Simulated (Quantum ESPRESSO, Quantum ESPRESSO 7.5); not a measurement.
# S on fcc sites of Pt(111), stepped through the coverage

Wanted: a table for S on fcc sites of Pt(111) against the coverage, and what can be fitted to it.

Program: Quantum ESPRESSO 7.5. Level of theory: plane-wave DFT, PBE, GBRV ultrasoft pseudopotentials. Results are calculated unless marked as measured.

### Step 1. Starting point

The structure is cubic, space group Fm-3m (No. 225). The conventional cell has a = 3.920 Å, b = 3.920 Å, c = 3.920 Å, α = 90.00°, β = 90.00°, γ = 90.00°. Pt has 12 Pt at 2.77 Å nearest.

Coordinates:

```cif
data_structure
_symmetry_space_group_name_H-M 'P 1'
_symmetry_Int_Tables_number 1
_cell_length_a 2.7719
_cell_length_b 2.7719
_cell_length_c 2.7719
_cell_angle_alpha 60.000
_cell_angle_beta 60.000
_cell_angle_gamma 60.000
_cell_volume 15.06
loop_
_atom_site_label
_atom_site_type_symbol
_atom_site_fract_x
_atom_site_fract_y
_atom_site_fract_z
_atom_site_occupancy
Pt1 Pt 0.00000 0.00000 0.00000 1
```

Set-up: Slabs of 3 layers, covered on the upper face; adsorbates and the top layer relax in a periodic cell, the rest is held (the clean slab relaxes both outer layers); a run under open boundaries (ESM, bc1) gives both vacuum levels. Cells of one to 9 surface sites carry the coverages, on meshes of like density; cold smearing of 0.02 Ry. The slabs take the lattice constants of the bulk relaxed by the same program.

Members 0.1667, 0.25, 0.3333, 0.5 and 0.6667 took the same steps and show in the table alone.

### Step 2. Relaxing cell and ions of the reference

The bulk crystal is relaxed in cell and atoms; the members are built on its lattice constants.

ref.vc.in reads:

```
&control
  prefix = 'ref.vc'
  outdir = './out'
  pseudo_dir = './pseudo'
  nstep = 40
  forc_conv_thr = 0.0003
  calculation = 'vc-relax'
/
&system
  ibrav = 0
  nat = 1
  ntyp = 1
  ecutwfc = 50
  ecutrho = 250
  occupations = 'smearing'
  smearing = 'mv'
  degauss = 0.02
/
&electrons
  conv_thr = 1e-09
  mixing_beta = 0.4
  electron_maxstep = 120
/
&ions
/
&cell
  press_conv_thr = 0.3
/
ATOMIC_SPECIES
  Pt  195.0840  pt_pbe_v1.4.uspp.F.UPF
CELL_PARAMETERS angstrom
  0.00000000000000 1.96000000000000 1.96000000000000
  1.96000000000000 0.00000000000000 1.96000000000000
  1.96000000000000 1.96000000000000 0.00000000000000
ATOMIC_POSITIONS crystal
  Pt  0.000000000000 0.000000000000 0.000000000000
K_POINTS automatic
  18 18 18 0 0 0
```

On the command line:

```
$ OMP_NUM_THREADS=1 mpirun -n 16 pw.x -nk 16 -in ref.vc.in > ref.vc.out
```

The program printed:

```text
Program PWSCF v.7.5 starts
[citation notice left out]

     Parallel version (MPI & OpenMP), running on      16 processor cores
     Number of MPI processes:                16
     Threads/MPI process:                     1

     MPI processes distributed on     1 nodes
[...]
Current dimensions of program PWSCF are:
     Max number of different atomic species (ntypx) = 10
     Max number of k-points (npk) =  40000
     Max angular momentum in pseudopotentials (lmaxx) =  4
     Message from routine setup:
     using ibrav=0 with symmetry is DISCOURAGED, use correct ibrav instead

     K-points division:     npool     =      16
     Subspace diagonalization in iterative solution of the eigenvalue problem:
     a serial algorithm will be used

     G-vector sticks info
     --------------------
     sticks:   dense  smooth     PW     G-vecs:    dense   smooth      PW
     Sum         475     379    121                 6855     4909     941

     Using Slab Decomposition

     bravais-lattice index     =            0
     lattice parameter (alat)  =       5.2381  a.u.
     unit-cell volume          =     101.6237 (a.u.)^3
     number of atoms/cell      =            1
     number of atomic types    =            1
     number of electrons       =        16.00
     number of Kohn-Sham states=           12
     kinetic-energy cutoff     =      50.0000  Ry
     charge density cutoff     =     250.0000  Ry
     scf convergence threshold =      1.0E-09
     mixing beta               =       0.4000
     number of iterations used =            8  plain     mixing
     energy convergence thresh.=      1.0E-04
     force convergence thresh. =      3.0E-04
     press convergence thresh. =      3.0E-01
     Exchange-correlation=  SLA  PW   PBX  PBC
                           (   1   4   3   4   0   0   0)
     nstep                     =           40

     celldm(1)=   5.238054  celldm(2)=   0.000000  celldm(3)=   0.000000
     celldm(4)=   0.000000  celldm(5)=   0.000000  celldm(6)=   0.000000

     crystal axes: (cart. coord. in units of alat)
               a(1) = (   0.000000   0.707107   0.707107 )
               a(2) = (   0.707107   0.000000   0.707107 )
               a(3) = (   0.707107   0.707107   0.000000 )

     reciprocal axes: (cart. coord. in units 2 pi/alat)
               b(1) = ( -0.707107  0.707107  0.707107 )
               b(2) = (  0.707107 -0.707107  0.707107 )
               b(3) = (  0.707107  0.707107 -0.707107 )

     PseudoPot. # 1 for Pt read from file:
     ./pseudo/pt_pbe_v1.4.uspp.F.UPF
     Pseudo is Ultrasoft + core correction, Zval = 16.0
     Generated by new atomic code, or converted to UPF format
     Using radial grid of  985 points,  6 beta functions with:
                l(1) =   0
                l(2) =   0
                l(3) =   1
                l(4) =   1
                l(5) =   2
                l(6) =   2
     Q(r) pseudized with  8 coefficients,  rinner =    1.300   1.300   1.300
                                                       1.300   1.300

     atomic species   valence    mass     pseudopotential
     Pt               16.00   195.08400     Pt( 1.00)

     48 Sym. Ops., with inversion, found

   Cartesian axes

     site n.     atom                  positions (alat units)
         1        Pt     tau(   1) = (   0.0000000   0.0000000   0.0000000  )

     number of k points=   195  Marzari-Vanderbilt smearing, width (Ry)=  0.0200

     Number of k-points >= 100: set verbosity='high' to print them.

     Dense  grid:     6855 G-vectors     FFT dimensions: (  27,  27,  27)

     Smooth grid:     4909 G-vectors     FFT dimensions: (  24,  24,  24)

     Estimated max dynamical RAM per process >       9.81 MB

     Estimated total dynamical RAM >     131.87 MB

     Initial potential from superposition of free atoms

     starting charge      15.5000, renormalised to      16.0000

     negative rho (up, down):  1.911E-01 0.000E+00
     Starting wfcs are   12 randomized atomic wfcs

     total cpu time spent up to now is        0.6 secs

     per-process dynamical memory:    12.6 Mb

     Self-consistent Calculation

     iteration #  1     ecut=    50.00 Ry     beta= 0.40
     Davidson diagonalization with overlap
     ethr =  1.00E-02,  avg # of iterations =  4.5

     negative rho (up, down):  1.811E-01 0.000E+00

     total cpu time spent up to now is        0.8 secs

     total energy              =    -210.60362948 Ry
     estimated scf accuracy    <       0.72127364 Ry

     iteration #  2     ecut=    50.00 Ry     beta= 0.40
[...]
negative rho (up, down):  1.793E-01 0.000E+00

[...]
total energy              =    -210.69056060 Ry
     estimated scf accuracy    <       0.02212706 Ry

     iteration #  3     ecut=    50.00 Ry     beta= 0.40
[...]
negative rho (up, down):  1.786E-01 0.000E+00

[...]
total energy              =    -210.69495382 Ry
     estimated scf accuracy    <       0.00117434 Ry

     iteration #  4     ecut=    50.00 Ry     beta= 0.40
[...]
negative rho (up, down):  1.785E-01 0.000E+00

[...]
total energy              =    -210.69500286 Ry
     estimated scf accuracy    <       0.00039552 Ry

     iteration #  5     ecut=    50.00 Ry     beta= 0.40
[...]
negative rho (up, down):  1.785E-01 0.000E+00

[...]
total energy              =    -210.69509004 Ry
     estimated scf accuracy    <       0.00000087 Ry

     iteration #  6     ecut=    50.00 Ry     beta= 0.40
[...]
negative rho (up, down):  1.785E-01 0.000E+00

[...]
total energy              =    -210.69509062 Ry
     estimated scf accuracy    <       0.00000013 Ry

     iteration #  7     ecut=    50.00 Ry     beta= 0.40
[...]
negative rho (up, down):  1.785E-01 0.000E+00

[...]
total energy              =    -210.69509070 Ry
     estimated scf accuracy    <       0.00000002 Ry

     iteration #  8     ecut=    50.00 Ry     beta= 0.40
[...]
negative rho (up, down):  1.785E-01 0.000E+00

[...]
End of self-consistent calculation

     Number of k-points >= 100: set verbosity='high' to print the bands.

     the Fermi energy is    22.6278 ev

!    total energy              =    -210.69509073 Ry
     estimated scf accuracy    <          5.3E-11 Ry
     smearing contrib. (-TS)   =      -0.00048502 Ry
[...]
The total energy is F=E-TS. E is the sum of the following terms:
     one-electron contribution =     -23.57638333 Ry
     hartree contribution      =      25.64344746 Ry
     xc contribution           =     -56.88086290 Ry
     ewald contribution        =    -155.88174142 Ry

     convergence has been achieved in   6 iterations

     negative rho (up, down):  1.794E-01 0.000E+00

     Forces acting on atoms (cartesian axes, Ry/au):

     atom    1 type  1   force =     0.00000000    0.00000000    0.00000000

     Total force =     0.000000     Total SCF correction =     0.000000

     Computing stress (Cartesian axis) and pressure

     negative rho (up, down):  1.794E-01 0.000E+00
          total   stress  (Ry/bohr**3)                   (kbar)     P=      -34.31
  -0.00023321   0.00000000  -0.00000000          -34.31        0.00       -0.00
   0.00000000  -0.00023321   0.00000000            0.00      -34.31        0.00
  -0.00000000   0.00000000  -0.00023321           -0.00        0.00      -34.31

     Energy error            =      9.6E-04 Ry
     Gradient error          =      0.0E+00 Ry/Bohr
     Cell gradient error     =      3.4E+01 kbar

     number of scf cycles    =   2
     number of bfgs steps    =   1

     enthalpy           old  =    -210.6950907321 Ry
     enthalpy           new  =    -210.6960546893 Ry

     CASE: enthalpy          _new < enthalpy          _old

     new trust radius        =       0.0089622723 bohr
     new conv_thr            =            1.0E-11 Ry

     new unit-cell volume =    105.33899 a.u.^3 (    15.60963 Ang^3 )
     density =     20.75287 g/cm^3

CELL_PARAMETERS (angstrom)
   0.000000000   1.983600381   1.983600381
   1.983600381   0.000000000   1.983600381
   1.983600381   1.983600381   0.000000000

ATOMIC_POSITIONS (crystal)
Pt               0.0000000000        0.0000000000        0.0000000000

[...]
NEW-OLD atomic charge density approx. for the potential
     New effective cutoffs (rho, wfc):  243.74   48.81

     negative rho (up, down):  1.791E-01 0.000E+00

     total cpu time spent up to now is        3.1 secs

     per-process dynamical memory:    14.0 Mb

     Self-consistent Calculation

     iteration #  1     ecut=    50.00 Ry     beta= 0.40
     Davidson diagonalization with overlap
     ethr =  1.00E-06,  avg # of iterations =  3.1

     Threshold (ethr) on eigenvalues was too large:
     Diagonalizing with lowered threshold

     Davidson diagonalization with overlap
     ethr =  8.96E-08,  avg # of iterations =  1.0

     negative rho (up, down):  1.792E-01 0.000E+00

     total cpu time spent up to now is        3.5 secs

     total energy              =    -210.69622846 Ry
     estimated scf accuracy    <       0.00001411 Ry

[...]
iteration #  6     ecut=    50.00 Ry     beta= 0.40
[...]
negative rho (up, down):  1.792E-01 0.000E+00

[...]
End of self-consistent calculation

     Number of k-points >= 100: set verbosity='high' to print the bands.

     the Fermi energy is    21.5581 ev

!    total energy              =    -210.69623111 Ry
     estimated scf accuracy    <          5.0E-12 Ry
     smearing contrib. (-TS)   =      -0.00050585 Ry
     internal energy E=F+TS    =    -210.69572526 Ry

     The total energy is F=E-TS. E is the sum of the following terms:
     one-electron contribution =     -22.58128545 Ry
     hartree contribution      =      25.34128287 Ry
     xc contribution           =     -56.89486388 Ry
     ewald contribution        =    -156.56085879 Ry

     convergence has been achieved in   6 iterations

     negative rho (up, down):  1.792E-01 0.000E+00

     Forces acting on atoms (cartesian axes, Ry/au):

     atom    1 type  1   force =     0.00000000    0.00000000    0.00000000

     Total force =     0.000000     Total SCF correction =     0.000000

     Computing stress (Cartesian axis) and pressure

     negative rho (up, down):  1.792E-01 0.000E+00
          total   stress  (Ry/bohr**3)                   (kbar)     P=       -2.74
  -0.00001860   0.00000000   0.00000000           -2.74        0.00        0.00
   0.00000000  -0.00001860  -0.00000000            0.00       -2.74       -0.00
  -0.00000000  -0.00000000  -0.00001860           -0.00       -0.00       -2.74

     Energy error            =      1.8E-04 Ry
     Gradient error          =      0.0E+00 Ry/Bohr
     Cell gradient error     =      2.7E+00 kbar

     number of scf cycles    =   3
     number of bfgs steps    =   2

     enthalpy           old  =    -210.6960546893 Ry
     enthalpy           new  =    -210.6962311117 Ry

     CASE: enthalpy          _new < enthalpy          _old

     new trust radius        =       0.0007675679 bohr
     new conv_thr            =            1.0E-11 Ry

     new unit-cell volume =    105.22086 a.u.^3 (    15.59212 Ang^3 )
     density =     20.77617 g/cm^3

CELL_PARAMETERS (angstrom)
   0.000000000   1.982858650   1.982858650
   1.982858650   0.000000000   1.982858650
   1.982858650   1.982858650   0.000000000

ATOMIC_POSITIONS (crystal)
Pt               0.0000000000        0.0000000000        0.0000000000

[...]
NEW-OLD atomic charge density approx. for the potential
     New effective cutoffs (rho, wfc):  243.92   48.85

     negative rho (up, down):  1.792E-01 0.000E+00

     total cpu time spent up to now is        4.3 secs

     per-process dynamical memory:    14.0 Mb

[...]
!    total energy              =    -210.69623216 Ry
[...]
Total force =     0.000000     Total SCF correction =     0.000000
[...]
Self-consistent Calculation

     iteration #  1     ecut=    50.00 Ry     beta= 0.40
     Davidson diagonalization with overlap
     ethr =  1.00E-06,  avg # of iterations = 11.3

     negative rho (up, down):  1.818E-01 0.000E+00

     total cpu time spent up to now is        5.6 secs

     total energy              =    -210.59035626 Ry
     estimated scf accuracy    <       0.77193315 Ry

[...]
iteration #  9     ecut=    50.00 Ry     beta= 0.40
[...]
negative rho (up, down):  1.791E-01 0.000E+00

[...]
End of self-consistent calculation

     Number of k-points >= 100: set verbosity='high' to print the bands.

     the Fermi energy is    21.5909 ev

!    total energy              =    -210.69627106 Ry
     estimated scf accuracy    <          2.6E-12 Ry
     smearing contrib. (-TS)   =      -0.00050511 Ry
     internal energy E=F+TS    =    -210.69576595 Ry

     The total energy is F=E-TS. E is the sum of the following terms:
     one-electron contribution =     -22.49567598 Ry
     hartree contribution      =      25.31542767 Ry
     xc contribution           =     -56.89609389 Ry
     ewald contribution        =    -156.61942375 Ry

     convergence has been achieved in   9 iterations

     negative rho (up, down):  1.791E-01 0.000E+00

     Forces acting on atoms (cartesian axes, Ry/au):

     atom    1 type  1   force =     0.00000000    0.00000000    0.00000000

     Total force =     0.000000     Total SCF correction =     0.000000

     Computing stress (Cartesian axis) and pressure

     negative rho (up, down):  1.791E-01 0.000E+00
          total   stress  (Ry/bohr**3)                   (kbar)     P=        0.64
   0.00000435  -0.00000000  -0.00000000            0.64       -0.00       -0.00
  -0.00000000   0.00000435  -0.00000000           -0.00        0.64       -0.00
  -0.00000000  -0.00000000   0.00000435           -0.00       -0.00        0.64

[...]
=------------------------------------------------------------------------------=
   JOB DONE.
=------------------------------------------------------------------------------=
```

Run time: 7.7 s. Hardware: 16 MPI ranks of Arm Neoverse V1, shared host; peak memory 0.75 GiB; 2 min of CPU time.

Step by step:

```tsv
step	energy less that of the first step (eV)	largest force (eV/Å)	volume (Å³)
1	0.0000	0.0000	15.06
2	-0.0131	0.0000	15.81
3	-0.0155	0.0000	15.61
4	-0.0155	0.0000	15.59
5	-0.0161	0.0000	15.59
```

```tsv
conventional cell, symmetrised	before	after	change
a (Å)	3.920	3.966	+1.2 %
b (Å)	3.920	3.966	+1.2 %
c (Å)	3.920	3.966	+1.2 %
volume (Å³/atom)	15.06	15.59	+3.5 %
```

Final coordinates:

```
Pt
1.0
     0.00000    1.98286    1.98286
     1.98286    0.00000    1.98286
     1.98286    1.98286    0.00000
Pt
1
Direct
  0.00000 0.00000 0.00000
```

 The last row is no step: it is a fresh SCF in the final cell with a new plane-wave basis, -1 meV from the row before.

Numbers from this step:

| Property | Result |
| --- | --- |
| free energy | -2866.6688 eV |
| Fermi energy | 21.59 eV |

(Continued in part 2 of 9.)

[Logs are printed without paths, hosts, clocks, repeated set-up lines and the standing remarks that a program may print on its own settings, such as how far it seeks lower states.]

[Hosts, paths, dates, database ids (printed as entryN), source tags and the programs' standing remarks are cut or masked in the printed files.]

[Maps of the electrostatic potential energy from the unnamed code leave out the sawtooth potential of an applied field or a dipole correction, so their vacuum need not be flat; planar profiles and work functions include it.]
